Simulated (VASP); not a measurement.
# NaNiO2: cell size against the level of theory, part 5 of 7

Wanted: equilibrium cells of NaNiO2 at many levels, with their cost. The start is a computed cell from the Materials Project.

VASP 6.6.1, plane waves and PAW; the level of theory is named at each step.

So far. Step 5 (Magnetic order: antiferromagnetic, q = (1/2, 1/2, 0)): The energy lies +7.5 meV an atom from the first pattern. The run ends antiferromagnetic with a largest moment of 0.99 μB, and the mesh shows no gap. Step 6 (The orders side by side): The session goes on in the lowest magnetic state found: ferromagnetic. The next one lies 1.5 meV an atom higher. Differences this small don't decide the order on unrelaxed cells. The search used LDA + U; the runs below name their own level.

**7. Relaxation with LDA**

This step: LDA, spin-polarised from a ferromagnetic start; plane waves and PAW (Na_pv, Ni, O) (VASP 6.6.1).

System of this step: NaNiO2. It takes space group R-3m (No. 166, trigonal). The conventional cell has a = 2.945 Å, b = 2.945 Å, c = 15.519 Å, α = 90.00°, β = 90.00°, γ = 120.00°. Na has 6 O at 2.33 Å nearest. Ni has 6 O at 1.97 Å nearest. O has 3 Ni at 1.97 Å and 3 Na at 2.33 Å nearest. Farther neighbours and most contacts between anions are not listed.

Properties are meant for the cell that this level of theory prefers, so cell and atoms are relaxed first (ISIF = 3) until forces and stress are small; EDIFFG sets the threshold.

INCAR reads:

```
SYSTEM = NaNiO2
PREC = Accurate
ENCUT = 560
EDIFF = 1E-06
NELM = 100
ISMEAR = -1
SIGMA = 0.05
LREAL = .FALSE.
ALGO = Normal
GGA = CA
NBANDS = 23
ISPIN = 2
MAGMOM = 0.01 1.01 -0.01 -0.01
LASPH = .TRUE.
LMAXMIX = 4
LORBIT = 11
LWAVE = .FALSE.
LCHARG = .FALSE.
KPAR = 8
IBRION = 2
NSW = 60
ISIF = 3
EDIFFG = -0.01
```

POSCAR reads:

```
NaNiO2
1.0
    1.4725919176      0.8502013400      5.1728483878
   -1.4725919176      0.8502013400      5.1728483878
    0.0000000000     -1.7004026800      5.1728483878
Na Ni O
1 1 2
Direct
    0.5000000000      0.5000000000      0.5000000000
    0.0000000000      0.0000000000      0.0000000000
    0.2689656700      0.2689656700      0.2689656700
    0.7310343300      0.7310343300      0.7310343300
```

KPOINTS reads:

```
Automatic mesh
0
Gamma
10 10 10
0 0 0
```

Potentials, in the order of the species: Na_pv, Ni and O (PBE family, release 64).

Launch:

```
$ mpirun -np 8 vasp_std
```

Log:

```text
[banner, memory and clock lines left out]
running    8 mpi-ranks, on    1 nodes
 distrk:  each k-point on    1 cores,    8 groups
 distr:  one band on    1 cores,    1 groups

 POSCAR found type information on POSCAR NaNiO
 POSCAR found :  3 types and       4 ions
 [... a notice as in an earlier step ...]

 [... a notice as in an earlier step ...]

 LDA part: xc-table for (Slater(with rela. corr.)+CA(PZ))
 , standard interpolation
 POSCAR, INCAR and KPOINTS ok, starting setup
 FFT: planning ... GRIDC
 FFT: planning ... GRID_SOFT
 FFT: planning ... GRID
 WAVECAR not read
 entering main loop
       N       E                     dE             d eps       ncg     rms          rms(c)
DAV:   1     0.272069657127E+03    0.27207E+03   -0.15091E+04 10894   0.175E+03
DAV:   2    -0.497958920665E+01   -0.27705E+03   -0.25450E+03 11324   0.419E+02
DAV:   3    -0.304628285790E+02   -0.25483E+02   -0.24997E+02 12751   0.129E+02
DAV:   4    -0.309694713933E+02   -0.50664E+00   -0.50591E+00 12093   0.193E+01
DAV:   5    -0.309810163936E+02   -0.11545E-01   -0.11544E-01 13882   0.280E+00    0.226E+01
DAV:   6    -0.321975761779E+02   -0.12166E+01   -0.15100E+02 14874   0.112E+02    0.344E+01
DAV:   7    -0.241994145512E+02    0.79982E+01   -0.26424E+01 12408   0.867E+01    0.584E+00
DAV:   8    -0.242782628946E+02   -0.78848E-01   -0.17527E+00 11971   0.101E+01    0.303E+00
DAV:   9    -0.242618874118E+02    0.16375E-01   -0.53167E-02 14513   0.206E+00    0.108E+00
DAV:  10    -0.242586358868E+02    0.32515E-02   -0.10317E-02 13724   0.176E+00    0.383E-01
DAV:  11    -0.242583977689E+02    0.23812E-03   -0.10529E-03 14684   0.282E-01    0.107E-01
DAV:  12    -0.242584058709E+02   -0.81021E-05   -0.95902E-05 15069   0.142E-01    0.512E-02
DAV:  13    -0.242583980830E+02    0.77880E-05   -0.85548E-05 15401   0.144E-01    0.225E-02
DAV:  14    -0.242583940341E+02    0.40489E-05   -0.67196E-06 13009   0.264E-02    0.567E-03
DAV:  15    -0.242583937874E+02    0.24670E-06   -0.12955E-06  7261   0.201E-02
   1 F= -.24258394E+02 E0= -.24247680E+02  d E =-.242584E+02  mag=     0.9984
 curvature:   0.00 expect dE= 0.000E+00 dE for cont linesearch  0.000E+00
 trial: gam= 0.00000 g(F)=  0.236E-01 g(S)=  0.115E+00 ort = 0.000E+00 (trialstep = 0.100E+01)
 search vector abs. value=  0.138E+00
 bond charge predicted
       N       E                     dE             d eps       ncg     rms          rms(c)
DAV:   1    -0.253068978328E+02   -0.10485E+01   -0.22897E+01 11998   0.616E+01    0.840E+00
DAV:   2    -0.247159228746E+02    0.59097E+00   -0.65706E+00 13311   0.400E+01    0.677E+00
DAV:   3    -0.243947289345E+02    0.32119E+00   -0.26309E+00 13442   0.346E+01    0.346E+00
DAV:   4    -0.242956618006E+02    0.99067E-01   -0.36130E-01 14502   0.937E+00    0.104E+00
DAV:   5    -0.242828336979E+02    0.12828E-01   -0.53356E-02 17042   0.288E+00    0.525E-01
DAV:   6    -0.242808976211E+02    0.19361E-02   -0.48904E-03 14919   0.953E-01    0.160E-01
DAV:   7    -0.242805239936E+02    0.37363E-03   -0.16702E-03 14122   0.362E-01    0.594E-02
DAV:   8    -0.242804957002E+02    0.28293E-04   -0.11436E-04 14681   0.148E-01    0.363E-02
DAV:   9    -0.242804922538E+02    0.34465E-05   -0.23270E-05 13124   0.419E-02    0.137E-02
DAV:  10    -0.242804911128E+02    0.11410E-05   -0.27133E-06 10862   0.253E-02    0.488E-03
DAV:  11    -0.242804909485E+02    0.16430E-06   -0.65988E-07  6365   0.114E-02
   2 F= -.24280491E+02 E0= -.24270344E+02  d E =-.220972E-01  mag=     0.9974
[...]
3 F= -.24301106E+02 E0= -.24290742E+02  d E =-.427118E-01  mag=     0.9979
[...]
4 F= -.24302096E+02 E0= -.24291802E+02  d E =-.990921E-03  mag=     0.9978
[...]
5 F= -.24302517E+02 E0= -.24292401E+02  d E =-.141129E-02  mag=     0.9978
 curvature:  -1.04 expect dE=-0.158E-03 dE for cont linesearch -0.154E-03
 ZBRENT: interpolating
 opt :   2.3556  next Energy=   -24.302687 (dE=-0.158E-02)
 bond charge predicted
       N       E                     dE             d eps       ncg     rms          rms(c)
DAV:   1    -0.243041256890E+02   -0.16082E-02   -0.75068E-02 12345   0.230E+00    0.306E-01
DAV:   2    -0.243034210389E+02    0.70465E-03   -0.73012E-03 13011   0.150E+00    0.259E-01
DAV:   3    -0.243029469427E+02    0.47410E-03   -0.32407E-03 12666   0.106E+00    0.143E-01
DAV:   4    -0.243026922057E+02    0.25474E-03   -0.63415E-04 15805   0.359E-01    0.347E-02
DAV:   5    -0.243026827231E+02    0.94825E-05   -0.83776E-05 12533   0.700E-02    0.151E-02
DAV:   6    -0.243026821318E+02    0.59132E-06   -0.41905E-06 11860   0.281E-02
   6 F= -.24302682E+02 E0= -.24292502E+02  d E =-.157659E-02  mag=     0.9978
 curvature:  -1.15 expect dE=-0.364E-06 dE for cont linesearch -0.341E-06
 trial: gam= 0.00000 g(F)=  0.122E-07 g(S)=  0.304E-06 ort =-0.199E-04 (trialstep = 0.121E+01)
 search vector abs. value=  0.316E-06
 reached required accuracy - stopping structural energy minimisation
```

Wall time 3.2 min (8 MPI ranks of Intel Xeon 6975P-C (Granite Rapids), shared host); peak memory 3.1 GiB; 26 min of CPU time.

From OUTCAR (step 7):

```text
   k-points           NKPTS =    116   k-points in BZ     NKDIM =    116   number of bands    NBANDS=     23

   ENCUT  =  560.0 eV  41.16 Ry    6.42 a.u.  10.51 10.51 10.51*2*pi/ulx,y,z

   NELECT =      29.0000    total number of electrons

 E-fermi :   5.4620

 spin component 1
 k-point     1 :       0.0000    0.0000    0.0000
  band No.  band energies     occupation
    ...
     10       2.8032      1.00000
     11       2.9299      1.00000
     12       2.9880      1.00000
     13       2.9880      1.00000
     14       3.8920      1.00000
     15       6.0425      0.00001
     16       6.0425      0.00001
     17       8.9956      0.00000
     18      12.8568      0.00000
     19      15.1478      0.00000
    ...

 k-point     2 :       0.1000    0.0000    0.0000
  band No.  band energies     occupation
    ...
     10       2.3289      1.00000
     11       2.9464      1.00000
     12       3.2384      1.00000
     13       3.3970      1.00000
     14       3.9641      1.00000
     15       5.7473      0.00332
     16       5.9721      0.00004
     17       9.4529      0.00000
     18      13.2562      0.00000
     19      15.3095      0.00000
    ...

  Total       -0.0007558     -0.0007558      0.0049035      0.0000000      0.0000000      0.0000000
  in kB       -0.0324712     -0.0324712      0.2106719      0.0000000      0.0000000      0.0000000
  external PRESSURE =       0.0485765 kB  Pullay stress =       0.0000000 kB

 POSITION                                       TOTAL-FORCE (eV/Angst)
 -----------------------------------------------------------------------------------
     -0.00000      0.00000      7.58887         0.000000      0.000000      0.000000
      0.00000     -0.00000      0.00000        -0.000000      0.000000      0.000000
     -0.00000      0.00000      4.09377        -0.000000     -0.000000      0.000356
     -0.00000      0.00000     11.08398         0.000000     -0.000000     -0.000356
 -----------------------------------------------------------------------------------
    total drift:                                0.000000      0.000000      0.000000

  FREE ENERGIE OF THE ION-ELECTRON SYSTEM (eV)
  ---------------------------------------------------
  free  energy   TOTEN  =       -24.3026821318 eV

  energy  without entropy=      -24.2823215901  energy(sigma->0) =      -24.29250186

 reached required accuracy - stopping structural energy minimisation

 magnetization (x)
# of ion       s       p       d       tot
------------------------------------------
    1        0.005   0.005   0.000   0.010
    2       -0.003  -0.000   0.685   0.682
    3        0.014   0.104   0.000   0.118
    4        0.014   0.104   0.000   0.118
--------------------------------------------------
tot          0.031   0.213   0.685   0.929

[... 3 parts as in an earlier step ...]

[... 17 further parts left out ...]
```

CONTCAR:

```
NaNiO2
   1.00000000000000
     1.4587007446587090    0.8421812675639231    5.0592474499031210
    -1.4587007446587090    0.8421812675639231    5.0592474499031210
    -0.0000000000000000   -1.6843625351278462    5.0592474499031210
  Na              Ni              O
     1     1     2
Direct
     0.5000000000000000    0.5000000000000000    0.5000000000000000
     0.0000000000000000    0.0000000000000000    0.0000000000000000
     0.2697216459204454    0.2697216459204454    0.2697216459204454
     0.7302783540795547    0.7302783540795547    0.7302783540795547
```

The magnetic order is the lowest of the few collinear ones that converged above; longer or canted patterns were not tried. Oxides and halides of Ni are often magnetic insulators, and a metal at this level, without U or exact exchange, may be an artefact. The run keeps the 12 symmetry operations of its start, so it cannot find a distortion of lower symmetry.

Step by step:

```
step  energy less that of the first step (eV)  largest force (eV/Å)  pressure (GPa)  volume (Å³)
   1                                   0.0000                0.4945           -7.33        38.86
   2                                  -0.0221                0.4292            5.74        36.41
   3                                  -0.0427                0.0253           -0.04        37.38
   4                                  -0.0437                0.0138           -0.15        37.34
   5                                  -0.0441                0.0105            0.00        37.26
   6                                  -0.0443                0.0004            0.00        37.29
```

```
conventional cell, symmetrised  before   after  change
                         a (Å)   2.945   2.917  -0.9 %
                         b (Å)   2.945   2.917  -0.9 %
                         c (Å)  15.519  15.178  -2.2 %
              volume (Å³/atom)    9.71    9.32  -4.0 %
```

The atoms that moved most (Å, as changes of fractional coordinates times the final cell):

```
atom     dx     dy      dz  length
  O3  0.000  0.000   0.011   0.011
  O4  0.000  0.000  -0.011   0.011
```

Final coordinates:

```xyz
4
Lattice="1.4587 0.8422 5.0592 -1.4587 0.8422 5.0592 0.0000 -1.6844 5.0592" Properties=species:S:1:pos:R:3 pbc="T T T"
Na    0.0000    0.0000    7.5889
Ni    0.0000    0.0000    0.0000
O     0.0000    0.0000    4.0938
O     0.0000    0.0000   11.0840
```

This step gave:

```
electrons                                         : 29
bands                                             : 23
irreducible k-points                              : 116
symmetry operations                               : 12
free energy (TOTEN)                               : -24.30 eV
energy at zero smearing                           : -24.29 eV
Fermi energy                                      : 5.462 eV
pressure                                          : 0.004858 GPa
moment of the cell, from the last line of the log : 0.9978 μB
SCF cycles over all ionic steps                   : 56
```

Spin moment in the PAW sphere by atom:

```
atom  spin moment in the PAW sphere (μB)
 Na1                               0.010
 Ni2                               0.682
  O3                               0.118
  O4                               0.118
```

It ends with forces under 0.001 eV/Å and a pressure of 0.00 GPa. The conventional cell has a = 2.917 and c = 15.178 Å. The largest moment is 0.68 μB.

[end of part 5 of 7]

[Lines on the potential files, build, host, timing and source positions are cut from VASP's logs without a mark.]

[Logs are printed without paths, hosts, clocks, repeated set-up lines and the standing remarks that a program may print on its own settings, such as how far it seeks lower states.]

[Hosts, paths, dates, database ids (printed as entryN), source tags and the programs' standing remarks are cut or masked in the printed files.]

[A measured line is paired with the nearest computed mode of its activity, which favours agreement.]

[In band tables of VASP the shares of atoms and orbitals are scaled to a sum of 1 inside the atoms' spheres.]
